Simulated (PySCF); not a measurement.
Gas-phase reaction: 2 SiCl3 + 2 SiH2 = 3 SiHCl2 + SiH

Computed with PySCF and rigid-rotor harmonic-oscillator thermochemistry at 1 bar. † marks an energy on the PBE0/def2-TZVP geometry and frequencies; other levels use their own. MP2 and CCSD(T) freeze the core. 6-31G* has spherical d functions here. Open shells (unrestricted): SiCl3 (multiplicity 2), SiHCl2 (multiplicity 2), SiH (multiplicity 2); the rest are closed-shell singlets. Spin-orbit splitting is ignored; it lowers the true energy and changes the entropy of SiH. SiHCl2: computed as isolated molecules; such fragments, hydroxides, amides, oligomers or adducts are transient or little studied in the gas. MP2 isn't extrapolated to the basis-set limit. CCSD(T) isn't extrapolated to the basis-set limit. Warning, large T1 diagnostic: SiH (CCSD(T)/def2-TZVPP†).

MP2/def2-SVP† gives ΔH°(298 K) = 17 kJ.

Problem. What do CCSD(T)/def2-TZVPP†, HF/6-31G*, MP2/def2-TZVPP† give?

Solution. CCSD(T)/def2-TZVPP†: 33 kJ; HF/6-31G*: -47 kJ; MP2/def2-TZVPP†: 22 kJ. For scale, ΔH°(298 K) is 17 kJ at this level, 47 kJ at ωB97M-V/def2-TZVP†, and runs from -51 to 47 kJ over the 20 levels computed.
